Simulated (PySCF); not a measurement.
Gas-phase reaction: CH2CO (ketene) + 5 CH3OH = 3 HCOOH + 4 CH4

Energies from PySCF, thermal terms from the rigid-rotor harmonic-oscillator model, ideal gas at 1 bar. The comparison is the NASA 1993 polynomial table, which mixes measured and estimated data. † marks an energy on the PBE0/def2-TZVP geometry and frequencies; other levels use their own. All species are closed-shell singlets. The table's entry may be an old estimate for CH2CO (ketene) (not checked at source).

PBE0/def2-TZVP gives ΔH°(298 K) = -390.1 kJ.

Question: What does PBE0/def2-QZVP† give, and where does the table lie?

Answer: PBE0/def2-QZVP†: -373.5 kJ. Table: -381.7 kJ.
